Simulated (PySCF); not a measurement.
Computed IR spectrum (relative IR intensity) of a molecule C3H6O2Si. The structure is a stationary point at PBE-D3(BJ)/def2-SVP. Other conformers were not sampled. Level of theory: PBE-D3(BJ)/def2-SVP run with PySCF. Frequencies are harmonic and unscaled.

Lines under 2 % of the strongest are left out, and lines within 2 cm⁻¹ are merged.

| ν (cm⁻¹) | relative intensity |
|---|---|
| 298 | 2.7 |
| 587 | 5.6 |
| 622 | 6.9 |
| 660 | 8.3 |
| 733 | 24 |
| 791 | 15 |
| 853 | 13 |
| 899 | 72 |
| 940 | 42 |
| 1062 | 24 |
| 1094 | 2.6 |
| 1282 | 2.9 |
| 1325 | 4.7 |
| 1400 | 3.5 |
| 1833 | 100 |
| 2144 | 45 |
| 2157 | 54 |
| 2930 | 11 |
| 2977 | 4.3 |
| 3074 | 4.0 |

**Question.** Which molecule gave these data?
(A) C#C[Si](C)(O)O
(B) CC(=O)[SiH2]C=O
(C) CC1=CO[SiH2]O1
(D) C[C@H]1O[SiH2]C1=O

**Answer.** D, C[C@H]1O[SiH2]C1=O
